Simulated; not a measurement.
Diatomics of H, each in the spin that came lowest. The runs lack spin–orbit coupling (and relativity up to Kr), hold singlets restricted and are fitted on seven bond lengths.

Comparison levels: CCSD(T)/CBS(aug-cc-pV(Q+d)Z, aug-cc-pV(5+d)Z) for HCl (2S+1 = 1); CCSD(T)/CBS(aug-cc-pV(T+d)Z, aug-cc-pV(Q+d)Z) for SiH (2S+1 = 2); CCSD(T)/CBS(aug-cc-pVQZ, aug-cc-pV5Z) for NH (2S+1 = 3), HF (2S+1 = 1); CCSD(T)/CBS(aug-cc-pVTZ, aug-cc-pVQZ) for OH (2S+1 = 2). Inner cores are frozen. CBS: X⁻³ on the correlation energy.

Programs: the unnamed code. Each number belongs to the level named with it.

Order OH (2S+1 = 2), SiH (2S+1 = 2), HCl (2S+1 = 1), NH (2S+1 = 3), HF (2S+1 = 1) by the harmonic frequency ω_e at the comparison level, lowest first.

SiH (2S+1 = 2) (2053 cm⁻¹), HCl (2S+1 = 1) (2998 cm⁻¹), NH (2S+1 = 3) (3287 cm⁻¹), OH (2S+1 = 2) (3749 cm⁻¹), HF (2S+1 = 1) (4141 cm⁻¹)
